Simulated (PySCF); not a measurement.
Gas-phase reaction: Sb + 3 H → SbH3

Computed with PySCF and rigid-rotor harmonic-oscillator thermochemistry at 1 bar. † marks an energy on the PBE0/def2-TZVP geometry and frequencies. MP2 and CCSD(T) freeze the core. Open shells (unrestricted): Sb (multiplicity 4), H (multiplicity 2); the rest are closed-shell singlets. B3LYP is the form with VWN-RPA correlation. Sb: scalar-relativistic def2 core potential, no spin-orbit coupling. MP2 isn't extrapolated to the basis-set limit; its ΔH°(298 K) is -661.5 kJ in def2-SVP and -716.5 kJ in def2-TZVPP. CCSD(T) isn't extrapolated to the basis-set limit; its ΔH°(298 K) is -706.1 kJ in def2-SVP and -770.4 kJ in def2-TZVPP. The harmonic model lacks anharmonicity and excited electronic states, which grow with temperature; levels with a mode under 35 cm⁻¹ are left out.

ΔH° and ΔS° at 298 K: B3LYP/def2-TZVP† -799 kJ, -292 J/K; BLYP/def2-TZVP† -796 kJ, -292 J/K; CCSD(T)/def2-SVP† -706 kJ, -292 J/K; CCSD(T)/def2-TZVPP† -770 kJ, -292 J/K; MP2/def2-SVP† -662 kJ, -292 J/K; MP2/def2-TZVPP† -717 kJ, -292 J/K.

Task: With the heat capacities included, give log10 K (1 bar) at 800, 1200, 1400, 1600, 2000 K from B3LYP/def2-TZVP†, BLYP/def2-TZVP†, CCSD(T)/def2-SVP†, CCSD(T)/def2-TZVPP†, MP2/def2-SVP†, MP2/def2-TZVPP†.

Result: 
```tsv
T (K)	B3LYP/def2-TZVP†	BLYP/def2-TZVP†	CCSD(T)/def2-SVP†	CCSD(T)/def2-TZVPP†	MP2/def2-SVP†	MP2/def2-TZVPP†
800	36.3	36.1	30.2	34.4	27.3	30.9
1200	18.5	18.4	14.5	17.3	12.5	14.9
1400	13.4	13.3	9.9	12.3	8.3	10.3
1600	9.6	9.5	6.5	8.6	5.1	6.9
2000	4.2	4.1	1.8	3.4	0.6	2.0
```
